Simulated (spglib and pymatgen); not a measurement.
## SrC2: one structure

A powder of SrC2 is tetragonal.

Simulated powder pattern, Cu Kα, λ = 1.54184 Å (kinematic, ideal powder, no thermal factors, no anomalous dispersion; the 18 strongest lines at most, above 1 %, up to 2θ = 90°):

```csv
2θ (°),I/Imax (%)
25.36,100
26.16,48
30.86,80
40.89,56
44.20,28
45.67,37
51.65,33
52.09,27
63.34,9.7
64.30,8.4
65.44,24
70.29,6.7
70.65,10
73.01,11
73.20,11
79.06,15
86.89,8.0
89.66,14
```

### Question
Index the lines and give the lattice centring and cell parameters.

### Answer
Centring I, a = b = 4.0978 Å, c = 6.8133 Å, α = β = γ = 90.00°. Lines: 25.36° (101), 26.16° (002), 30.86° (110), 40.89° (112), 44.20° (200), 45.67° (103), 51.65° (211), 52.09° (202), 63.34° (114), 64.30° (220), 65.44° (213), 70.29° (301), 70.65° (222), 73.01° (310), 73.20° (105), 79.06° (312), 86.89° (321), 89.66° (215). The structure behind the pattern has space group I4/mmm (No. 139); the lines alone need not fix it.

Coordinates from mp-2630 of the Materials Project (computed, not measured). Analysis: spglib and pymatgen, 0.01 Å.
